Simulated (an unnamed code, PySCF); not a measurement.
Pair of molecules: FH2Sb (SMILES [F][SbH2]) (first 4 atoms) with FH2Sb (SMILES [F][SbH2]); geometry from B3LYP-D3(BJ)/def2-TZVP, rigid monomers moved along the line of their centres of mass till F1···Sb6 is 5.13 Å.
(charge 0, multiplicity 1):
```xyz
8

F      1.00387    -0.02922     0.91281
Sb    -0.70697    -0.00928    -0.04773
H     -1.14835    -1.59500     0.44087
H      0.03981    -0.65678    -1.46812
F     -0.42649     0.01612     5.07696
Sb     1.24983    -0.34848     6.02932
H      1.36986    -1.96576     5.46532
H      0.38267    -0.90033     7.42142
```

Interaction energies are E(AB) − E(A) − E(B) at the monomers' geometry in the complex; basis-set methods are counterpoise corrected.

Cores are frozen in the correlated methods. Filled d and f shells under p-block atoms count as core. CBS(a, b) extrapolates the correlation energy as X⁻³ and adds the Hartree–Fock energy of set b.

The values were computed with the unnamed code with Gaussian orbitals; PySCF for the dispersion terms. Each number belongs to the level named beside it. In def2 rows elements past Kr take small-core potentials, without spin–orbit coupling.

PBE/def2-TZVPPD gives -28.0 meV for the interaction energy.

Q: Predict the shift from PBE, with its sign, for: PBE-D3(BJ)/def2-TZVPPD, r2SCAN/def2-TZVPPD, PBE0/def2-TZVPPD, wB97M-V/def2-TZVPPD, MP2/CBS(def2-SVPD, def2-TZVPPD), MP2/CBS(def2-SVPD, def2-TZVPPD) + ΔCCSD(T)/def2-SVPD.

A: PBE-D3(BJ)/def2-TZVPPD -11.0; r2SCAN/def2-TZVPPD -0.4; PBE0/def2-TZVPPD -1.7; wB97M-V/def2-TZVPPD -11.6; MP2/CBS(def2-SVPD, def2-TZVPPD) -10.7; MP2/CBS(def2-SVPD, def2-TZVPPD) + ΔCCSD(T)/def2-SVPD -11.4 meV. 0 of 6 lie above PBE; the widest gap is to wB97M-V/def2-TZVPPD.
